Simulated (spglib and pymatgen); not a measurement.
## SmCdPd in P-62m

Space group P-62m (No. 189); a = b = 7.6277 Å, c = 3.9997 Å, α = β = 90.00°, γ = 120.00°

```json
[
 {"atom": "Sm", "site": "3g", "symmetry": "m2m", "x": "0.4049", "y": "0.4049", "z": "0.5000"},
 {"atom": "Cd", "site": "3f", "symmetry": "m2m", "x": "0.0000", "y": "0.2540", "z": "0.0000"},
 {"atom": "Pd", "site": "2c", "symmetry": "-6..", "x": "0.3333", "y": "0.6667", "z": "0.0000"},
 {"atom": "Pd", "site": "1b", "symmetry": "-62m", "x": "0.0000", "y": "0.0000", "z": "0.5000"}
]
```

Generate every atomic position in the conventional cell.

9 atoms, in fractional coordinates:

```tsv
atom	x	y	z
Sm	0.0000	0.5951	0.5000
Sm	0.4049	0.4049	0.5000
Sm	0.5951	0.0000	0.5000
Cd	0.0000	0.2540	0.0000
Cd	0.2540	0.0000	0.0000
Cd	0.7460	0.7460	0.0000
Pd	0.3333	0.6667	0.0000
Pd	0.6667	0.3333	0.0000
Pd	0.0000	0.0000	0.5000
```

Coordinates from mp-1079744 of the Materials Project (computed, not measured). (spglib and pymatgen; tolerance 0.01 Å.)
